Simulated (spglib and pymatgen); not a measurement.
Given:

```cif
data_CdTm
_chemical_formula_sum 'Tm1 Cd1'
_space_group_name_H-M_alt 'P 1'
_space_group_IT_number 1
_cell_length_a 3.67288
_cell_length_b 3.67288
_cell_length_c 3.67288
_cell_angle_alpha 90.000
_cell_angle_beta 90.000
_cell_angle_gamma 90.000
loop_
_space_group_symop_operation_xyz
  'x, y, z'
loop_
_atom_site_label
_atom_site_type_symbol
_atom_site_fract_x
_atom_site_fract_y
_atom_site_fract_z
_atom_site_occupancy
Tm1 Tm 0.50000 0.50000 0.50000 1
Cd1 Cd 0.00000 0.00000 0.00000 1
```

**Question.** What is the symmetry of this crystal? Give space group, standard cell and sites.

**Answer.** Cubic, point group m-3m, Pearson symbol cP2, CsCl type structure; the primitive cell holds 2 atoms. Sites, in one of the equivalent choices of origin:

Space group Pm-3m (No. 221); a = b = c = 3.6729 Å, α = β = γ = 90.00°

```json
[
 {"atom": "Tm", "site": "1b", "symmetry": "m-3m", "x": "0.5000", "y": "0.5000", "z": "0.5000"},
 {"atom": "Cd", "site": "1a", "symmetry": "m-3m", "x": "0.0000", "y": "0.0000", "z": "0.0000"}
]
```

The structure is the DFT-relaxed one (GGA, GGA+U or r2SCAN) of Materials Project entry mp-2502. Worked out with spglib and pymatgen to 0.01 Å.
